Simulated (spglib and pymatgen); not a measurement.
# HoIO structure problem

```
HoIO
1.0
    3.90718     0.00000     0.00000
    0.00000     3.90718     0.00000
    0.00000     0.00000     9.40567
Ho I O
2 2 2
Direct
  0.50000   0.00000   0.88564
  0.00000   0.50000   0.11436
  0.50000   0.00000   0.31751
  0.00000   0.50000   0.68249
  0.50000   0.50000   0.00000
  0.00000   0.00000   0.00000
```

Give the reciprocal lattice vectors (with 2π) and the volume of the Brillouin zone.

rows in 1/Å:
```
1.6081  0.0000  0.0000
0.0000  1.6081  0.0000
0.0000  0.0000  0.6680
```

Zone volume 1.728 Å⁻³.

How many irreducible k-points remain of a Γ-centred 6×6×3 mesh, with time reversal?

20 of 108.

Coordinates from mp-753173 of the Materials Project (computed, not measured). Analysis: spglib and pymatgen, 0.01 Å.
